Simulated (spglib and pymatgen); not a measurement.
Space group P6₃/mmc (No. 194); a = b = 6.4064 Å, c = 5.0916 Å, α = β = 90.00°, γ = 120.00°

```tsv
atom	site	symmetry	x	y	z
Mg	6h	mm2	0.1666	0.3332	0.2500
Sc	2d	-6m2	0.6667	0.3333	0.2500
```

The cell is strained by -2 % along [100]; perpendicular directions and fractional coordinates are kept.

**Question.** Which space group has the crystal after this change?

**Answer.** Orthorhombic, point group mmm (order 8, from 24), Pearson symbol oS16. Geometry alone; nothing is said of energy. Sites in one of the equivalent settings:

Space group Cmcm (No. 63); a = 6.278 Å, b = 11.096 Å, c = 5.092 Å, α = 90.00°, β = 90.00°, γ = 90.00°

```tsv
atom	site	symmetry	x	y	z
Mg	4c	m2m	0.0000	0.1666	0.2500
Mg	8g	..m	0.2501	0.4167	0.2500
Sc	4c	m2m	0.0000	0.6667	0.2500
```

Structure: Materials Project mp-864937, relaxed with DFT. Analysis: spglib and pymatgen, 0.01 Å.
